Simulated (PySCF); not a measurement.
Gas-phase reaction: 2 PO + 3 H = HPO₂ + PH₂

Method: PySCF energies (xtb for GFN2) plus ideal-gas RRHO corrections (1 bar). † marks an energy on the PBE0/def2-TZVP geometry and frequencies; other levels use their own. Open shells (unrestricted): PO (multiplicity 2), H (multiplicity 2), PH₂ (multiplicity 2); the rest are closed-shell singlets. GFN2 has no spin-polarisation term. Spin-orbit splitting is ignored; it lowers the true energy and changes the entropy of PO. HPO₂, PH₂: computed as isolated molecules; such fragments, hydroxides, amides, oligomers or adducts are transient or little studied in the gas.

PBE0/def2-TZVP gives ΔH°(298 K) = -914 kJ.

What do r2SCAN/def2-TZVP†, LDA/def2-TZVP†, GFN2-xTB give?

r2SCAN/def2-TZVP†: -923 kJ; LDA/def2-TZVP†: -1009 kJ; GFN2-xTB: -1002 kJ. For scale, ΔH°(298 K) is -914 kJ at this level, -928 kJ at ωB97M-V/def2-TZVP†, and runs from -1009 to -752 kJ over the 20 levels computed († marks an energy on the PBE0/def2-TZVP geometry).
